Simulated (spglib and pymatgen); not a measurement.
**Mg$_{3}$Pd$_{5}$ in Pbam**

Space group Pbam (No. 55); a = 5.469 Å, b = 10.665 Å, c = 4.214 Å, α = β = γ = 90.00°

| atom | site | symmetry | x | y | z |
|---|---|---|---|---|---|
| Mg | 2c | ..2/m | 0.0000 | 0.5000 | 0.0000 |
| Mg | 4h | ..m | 0.3329 | 0.3633 | 0.5000 |
| Pd | 4h | ..m | 0.3201 | 0.1123 | 0.5000 |
| Pd | 4g | ..m | 0.0998 | 0.2560 | 0.0000 |
| Pd | 2a | ..2/m | 0.0000 | 0.0000 | 0.0000 |

In the conventional cell, repeated periodically, the Pd atom at (0.0998, 0.2560, 0.0000) of the first cell is removed; no atom relaxes.

Problem. Which space group has the crystal after this change?

Solution. Monoclinic, point group m (order 2, from 8), Pearson symbol mP15. (No energy is implied.) Sites in one of the equivalent settings:

Space group Pm (No. 6); a = 5.469 Å, b = 4.214 Å, c = 10.665 Å, α = β = γ = 90.00°

```json
[
 {"atom": "Mg", "site": "1a", "symmetry": "m", "x": "0.5000", "y": "0.0000", "z": "0.0000"},
 {"atom": "Mg", "site": "1a", "symmetry": "m", "x": "0.0000", "y": "0.0000", "z": "0.5000"},
 {"atom": "Mg", "site": "1b", "symmetry": "m", "x": "0.6671", "y": "0.5000", "z": "0.6367"},
 {"atom": "Mg", "site": "1b", "symmetry": "m", "x": "0.3329", "y": "0.5000", "z": "0.3633"},
 {"atom": "Mg", "site": "1b", "symmetry": "m", "x": "0.1671", "y": "0.5000", "z": "0.8633"},
 {"atom": "Mg", "site": "1b", "symmetry": "m", "x": "0.8329", "y": "0.5000", "z": "0.1367"},
 {"atom": "Pd", "site": "1b", "symmetry": "m", "x": "0.6799", "y": "0.5000", "z": "0.8877"},
 {"atom": "Pd", "site": "1b", "symmetry": "m", "x": "0.3201", "y": "0.5000", "z": "0.1123"},
 {"atom": "Pd", "site": "1b", "symmetry": "m", "x": "0.1799", "y": "0.5000", "z": "0.6123"},
 {"atom": "Pd", "site": "1b", "symmetry": "m", "x": "0.8201", "y": "0.5000", "z": "0.3877"},
 {"atom": "Pd", "site": "1a", "symmetry": "m", "x": "0.9002", "y": "0.0000", "z": "0.7440"},
 {"atom": "Pd", "site": "1a", "symmetry": "m", "x": "0.4002", "y": "0.0000", "z": "0.7560"},
 {"atom": "Pd", "site": "1a", "symmetry": "m", "x": "0.5998", "y": "0.0000", "z": "0.2440"},
 {"atom": "Pd", "site": "1a", "symmetry": "m", "x": "0.5000", "y": "0.0000", "z": "0.5000"},
 {"atom": "Pd", "site": "1a", "symmetry": "m", "x": "0.0000", "y": "0.0000", "z": "0.0000"}
]
```

Coordinates from mp-1210703 of the Materials Project (computed, not measured). By spglib and pymatgen, symprec 0.01 Å.
